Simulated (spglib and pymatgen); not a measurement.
```cif
data_Co2Ga2Nd6S14
_chemical_formula_sum 'Nd6 Ga2 Co2 S14'
_space_group_name_H-M_alt 'P63'
_space_group_IT_number 173
_space_group_name_Hall 'P 6c'
_cell_length_a 9.92075
_cell_length_b 9.92075
_cell_length_c 6.11240
_cell_angle_alpha 90.000
_cell_angle_beta 90.000
_cell_angle_gamma 120.000
loop_
_atom_site_label
_atom_site_type_symbol
_atom_site_symmetry_multiplicity
_atom_site_Wyckoff_symbol
_atom_site_fract_x
_atom_site_fract_y
_atom_site_fract_z
_atom_site_occupancy
Nd1 Nd 6 c 0.37242 0.15002 0.18024 1
Ga1 Ga 2 b 0.33333 0.66667 0.10410 1
Co1 Co 2 a 0.00000 0.00000 0.49064 1
S1 S 6 c 0.57163 0.09048 0.45513 1
S2 S 2 b 0.33333 0.66667 0.47231 1
S3 S 6 c 0.12933 0.21883 0.24818 1
```

Question: Which lines does a powder of this crystal give with Cu Kα radiation (λ = 1.54184 Å)?

Answer: Simulated powder pattern, Cu Kα, λ = 1.54184 Å (kinematic, ideal powder, no thermal factors, no anomalous dispersion; the 30 strongest lines at most, above 1 %, up to 2θ = 90°):

```json
[
 {"2θ (°)": "10.30", "d (Å)": "8.592", "I/Imax (%)": "6.7", "hkl": "(1 0 -1 0)"},
 {"2θ (°)": "17.81", "d (Å)": "4.981", "I/Imax (%)": "20", "hkl": "(1 0 -1 1)"},
 {"2θ (°)": "20.68", "d (Å)": "4.296", "I/Imax (%)": "11", "hkl": "(2 0 -2 0)"},
 {"2θ (°)": "23.09", "d (Å)": "3.852", "I/Imax (%)": "16", "hkl": "(1 1 -2 1)"},
 {"2θ (°)": "25.34", "d (Å)": "3.515", "I/Imax (%)": "100", "hkl": "(2 0 -2 1)"},
 {"2θ (°)": "27.47", "d (Å)": "3.247", "I/Imax (%)": "20", "hkl": "(2 1 -3 0)"},
 {"2θ (°)": "29.22", "d (Å)": "3.056", "I/Imax (%)": "15", "hkl": "(0002)"},
 {"2θ (°)": "31.19", "d (Å)": "2.868", "I/Imax (%)": "7.8", "hkl": "(2 1 -3 1)+(1 2 -3 1)"},
 {"2θ (°)": "34.47", "d (Å)": "2.602", "I/Imax (%)": "15", "hkl": "(1 1 -2 2)"},
 {"2θ (°)": "34.59", "d (Å)": "2.593", "I/Imax (%)": "29", "hkl": "(3 0 -3 1)"},
 {"2θ (°)": "36.07", "d (Å)": "2.490", "I/Imax (%)": "36", "hkl": "(2 0 -2 2)"},
 {"2θ (°)": "36.22", "d (Å)": "2.480", "I/Imax (%)": "38", "hkl": "(2 2 -4 0)"},
 {"2θ (°)": "37.75", "d (Å)": "2.383", "I/Imax (%)": "11", "hkl": "(3 1 -4 0)+(1 3 -4 0)"},
 {"2θ (°)": "40.53", "d (Å)": "2.226", "I/Imax (%)": "19", "hkl": "(2 1 -3 2)+(1 2 -3 2)"},
 {"2θ (°)": "40.64", "d (Å)": "2.220", "I/Imax (%)": "21", "hkl": "(1 3 -4 1)+(3 1 -4 1)"},
 {"2θ (°)": "43.30", "d (Å)": "2.090", "I/Imax (%)": "7.6", "hkl": "(3 0 -3 2)"},
 {"2θ (°)": "44.72", "d (Å)": "2.026", "I/Imax (%)": "15", "hkl": "(4 0 -4 1)"},
 {"2θ (°)": "47.19", "d (Å)": "1.926", "I/Imax (%)": "12", "hkl": "(2 2 -4 2)"},
 {"2θ (°)": "48.44", "d (Å)": "1.879", "I/Imax (%)": "9.5", "hkl": "(1 3 -4 2)+(3 1 -4 2)"},
 {"2θ (°)": "48.53", "d (Å)": "1.876", "I/Imax (%)": "8.9", "hkl": "(2 3 -5 1)+(3 2 -5 1)"},
 {"2θ (°)": "48.56", "d (Å)": "1.875", "I/Imax (%)": "6.6", "hkl": "(1 4 -5 0)+(4 1 -5 0)"},
 {"2θ (°)": "49.51", "d (Å)": "1.841", "I/Imax (%)": "19", "hkl": "(2 0 -2 3)"},
 {"2θ (°)": "50.95", "d (Å)": "1.792", "I/Imax (%)": "17", "hkl": "(4 1 -5 1)+(1 4 -5 1)"},
 {"2θ (°)": "58.85", "d (Å)": "1.569", "I/Imax (%)": "6.6", "hkl": "(4 2 -6 1)+(2 4 -6 1)"},
 {"2θ (°)": "59.71", "d (Å)": "1.549", "I/Imax (%)": "8.5", "hkl": "(1 3 -4 3)+(3 1 -4 3)"},
 {"2θ (°)": "66.16", "d (Å)": "1.412", "I/Imax (%)": "6.4", "hkl": "(4 3 -7 0)+(3 4 -7 0)"},
 {"2θ (°)": "67.94", "d (Å)": "1.380", "I/Imax (%)": "6.4", "hkl": "(4 1 -5 3)+(1 4 -5 3)"},
 {"2θ (°)": "68.06", "d (Å)": "1.377", "I/Imax (%)": "8.7", "hkl": "(1 5 -6 2)+(5 1 -6 2)"},
 {"2θ (°)": "73.92", "d (Å)": "1.282", "I/Imax (%)": "8.6", "hkl": "(4 3 -7 2)+(3 4 -7 2)"},
 {"2θ (°)": "73.99", "d (Å)": "1.281", "I/Imax (%)": "9.8", "hkl": "(1 6 -7 1)+(6 1 -7 1)"}
]
```

Coordinates from mp-1192335 of the Materials Project (computed, not measured). By spglib and pymatgen, symprec 0.01 Å.
